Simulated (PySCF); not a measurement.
Gas-phase reaction: AlHCl2 + 4 HF = AlH3 + 2 F2 + 2 HCl

Energies from PySCF, thermal terms from the rigid-rotor harmonic-oscillator model, ideal gas at 1 bar. † marks an energy on the PBE0/def2-TZVP geometry and frequencies; other levels use their own. MP2 and CCSD(T) freeze the core. 6-31G* has spherical d functions here. All species are closed-shell singlets. B3LYP is the form with VWN-RPA correlation. AlHCl2, AlH3: computed as isolated molecules; such fragments, hydroxides, amides, oligomers or adducts are transient or little studied in the gas. MP2 isn't extrapolated to the basis-set limit. CCSD(T) isn't extrapolated to the basis-set limit.

```csv
level,"ΔH°(298 K), kJ"
B3LYP/6-31G*,1149
B3LYP/def2-TZVP†,1321
CCSD(T)/def2-TZVPP†,1374
HF/def2-TZVP†,1436
M06-2X/def2-TZVP†,1407
MP2/def2-TZVPP†,___
PBE/def2-SVP,___
PBE0/def2-SVP†,___
LDA/def2-TZVP†,1333
ωB97M-V/def2-TZVP†,___
```

Task: Fill in the missing entries.

Result: 
- MP2/def2-TZVPP†, ΔH°(298 K), kJ: 1457
- PBE/def2-SVP, ΔH°(298 K), kJ: 1205
- PBE0/def2-SVP†, ΔH°(298 K), kJ: 1295
- ωB97M-V/def2-TZVP†, ΔH°(298 K), kJ: 1348
